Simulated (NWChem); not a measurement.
Tetragonal strain in BeSe (zincblende structure): splitting of valleys and valence bands

All runs are NWChem calculations. Level: revPBE, default library pseudopotentials (valence charges Se 6, Be 2, d shells of Se in the core), cutoff 30 Ha, shifted 4×4×4 mesh, two-atom cell, no spin-orbit coupling. The cubic cell (a = 5.184 Å, near this level's equilibrium) is stretched by 1 + δ along x and y and by (1 + δ)^−2 along z, at constant volume; symmetry keeps the atoms on their sites. The table gives the lowest empty level on the line to X along z less that along x, and the single valence level at Γ less the pair from which it splits.

```csv
δ,ε_zz − ε_xx,valley splitting (eV),valence splitting (eV)
-0.020,0.0612,0.426,-0.367
-0.010,0.0303,0.208,-0.173
-0.005,0.0151,0.103,-0.084
0.005,-0.0149,?,?
0.010,-0.0297,-0.199,0.153
0.020,-0.0588,-0.389,0.288
```

### Question
The valley splitting goes as Ξᵤ(ε_zz − ε_xx) and, without spin-orbit coupling, the valence splitting as 3b(ε_zz − ε_xx). Fit both through zero and predict the withheld row.

### Answer
Ξᵤ ≈ 6.8 eV and 3b ≈ -5.5 eV, so b ≈ -1.8 eV; the rows leave the lines by up to 0.033 eV. Predicted against computed: valley -0.101 against -0.101 eV, valence 0.082 against 0.078 eV.
